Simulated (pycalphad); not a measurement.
An equivalent pycalphad script:

```python
from pycalphad import Database, equilibrium, calculate, variables as v
import numpy as np
db = Database('COST507.tdb')
comps = ['CU', 'FE', 'VA']
phases = ['BCC_A2', 'FCC_A1', 'LIQUID']
eq = equilibrium(db, comps, phases, {v.X('FE'): 0.0108, v.T: np.arange(2050, 499, -40), v.P: 101325, v.N: 1}, output=['HM', 'SM'])
```

Computed with pycalphad from the COST 507 light-alloy database (1999), at 1 atm. The database dates from 1999; later assessments differ in places, in temperatures and in the compounds included. Amounts are mole fractions of atoms. Diffusion is slow at the low end, where real alloys seldom reach equilibrium.

Results at three of the temperatures:

```
T = 1770.00 K, P = 101325 Pa, N = 1 mol of atoms
G = -108120 J/mol, H = 56154 J/mol, S = 92.81 J/(mol K)  (SER reference)
chemical potentials (J/mol): Cu -107818, Fe -135704
phase             fraction      x(Cu)      x(Fe)
LIQUID              1.0000     0.9892     0.0108
```

```
T = 1410.00 K, P = 101325 Pa, N = 1 mol of atoms
G = -75948 J/mol, H = 44820 J/mol, S = 85.65 J/(mol K)  (SER reference)
chemical potentials (J/mol): Cu -75836, Fe -86270
phase             fraction      x(Cu)      x(Fe)
LIQUID              1.0000     0.9892     0.0108
```

```
T = 1370.00 K, P = 101325 Pa, N = 1 mol of atoms
G = -72540 J/mol, H = 43562 J/mol, S = 84.75 J/(mol K)  (SER reference)
chemical potentials (J/mol): Cu -72448, Fe -80986
phase             fraction      x(Cu)      x(Fe)
LIQUID              1.0000     0.9892     0.0108
```

Changes of the phase set, refined by bisection:

```tsv
T (K)	phases above	phases below
1362.5	liquid	fcc + liquid
1361.3	fcc + liquid	fcc
1092.1	fcc	bcc + fcc
```
